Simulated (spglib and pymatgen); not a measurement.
Simulated powder pattern, Co Kα, λ = 1.79026 Å (kinematic, ideal powder, no thermal factors, no anomalous dispersion; the 14 strongest lines at most, above 1 %, up to 2θ = 90°):

| 2θ (°) | I/Imax (%) |
|---|---|
| 17.64 | 54 |
| 21.26 | 40 |
| 21.58 | 100 |
| 22.36 | 56 |
| 22.51 | 83 |
| 31.71 | 53 |
| 32.03 | 77 |
| 34.62 | 44 |
| 36.18 | 45 |
| 36.25 | 39 |
| 36.88 | 39 |
| 56.69 | 63 |
| 62.59 | 35 |
| 64.00 | 33 |

### Question
Pick the candidate that matches the pattern.
(A) LiGaBr4, P2₁/c (No. 14), a = 7.4486 Å, b = 6.9761 Å, c = 13.7108 Å, α = γ = 90.00°, β = 92.95°
(B) Li3ErCl6, P321 (No. 150), a = b = 11.0096 Å, c = 6.0240 Å, α = β = 90.00°, γ = 120.00°
(C) LiFeCl4, P2₁/c (No. 14), a = 7.0590 Å, b = 6.4782 Å, c = 12.8087 Å, α = γ = 90.00°, β = 93.16°
(D) LiGaCl4, P2₁/c (No. 14), a = 7.0019 Å, b = 6.5523 Å, c = 12.8580 Å, α = γ = 90.00°, β = 92.86°

### Answer
D, LiGaCl4, P2₁/c (No. 14), a = 7.0019 Å, b = 6.5523 Å, c = 12.8580 Å, α = γ = 90.00°, β = 92.86°

Other candidates: Li3ErCl6, DFT-relaxed, Materials Project mp-676361; LiFeCl4, DFT-relaxed, Materials Project mp-1210931; LiGaBr4, DFT-relaxed, Materials Project mp-28326.

Coordinates from mp-28341 of the Materials Project (computed, not measured). Worked out with spglib and pymatgen to 0.01 Å.
